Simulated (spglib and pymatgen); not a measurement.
TmZnSn2: a form to analyse

This cell was written in a non-standard basis with a shifted origin.

```yaml
crystal:
  lattice:
    - [3.39659, 0.39693, 2.67344]
    - [5.59322, -10.01223, 1.42811]
    - [0.49712, 9.56191, -2.05127]
  atoms:
    - { symbol: Sn, position: [0.06208, 0.45592, 0.60347] }
    - { symbol: Sn, position: [0.56208, 0.45592, 0.29252] }
    - { symbol: Sn, position: [0.06208, 0.95592, 0.10347] }
    - { symbol: Sn, position: [0.56208, 0.95592, 0.41442] }
    - { symbol: Tm, position: [0.56208, 0.95592, 0.85394] }
    - { symbol: Tm, position: [0.56208, 0.45592, 0.85300] }
    - { symbol: Zn, position: [0.06208, 0.45592, 0.10347] }
    - { symbol: Zn, position: [0.06208, 0.95592, 0.60347] }
```

Question: What is the symmetry of this crystal? Give space group, standard cell and sites.

Answer: Tetragonal, point group 4/mmm, Pearson symbol tP8; the primitive cell holds 8 atoms. Sites, in one of the equivalent choices of origin:

Space group P4/nmm, origin choice 1 (No. 129); a = b = 4.3407 Å, c = 9.7921 Å, α = β = γ = 90.00°

| atom | site | symmetry | x | y | z |
|---|---|---|---|---|---|
| Tm | 2c | 4mm | 0.5000 | 0.0000 | 0.2495 |
| Zn | 2b | -4m2 | 0.5000 | 0.5000 | 0.5000 |
| Sn | 2a | -4m2 | 0.0000 | 0.0000 | 0.0000 |
| Sn | 2c | 4mm | 0.0000 | 0.5000 | 0.3110 |

Structure: Materials Project mp-1080619, relaxed with DFT. By spglib and pymatgen, symprec 0.01 Å.
